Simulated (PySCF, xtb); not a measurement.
SiClI₃, SMILES I[Si](Cl)(I)I.

GFN2-xTB in xtb 6.7.1 at its own geometry gives an orbital gap of 4.80 eV and a dipole moment of 4.73 D.

The structure is a stationary point at PBE-D3(BJ)/def2-SVP. The def2 effective core potentials stand for the cores of I; spin–orbit coupling is left out.

Task: What does PySCF with HF/def2-TZVP give? (The exact figures need the calculation; the answer reports its results.)

Result: gap 10.85 eV (levels -10.23 and 0.62 eV), dipole 0.47 D.
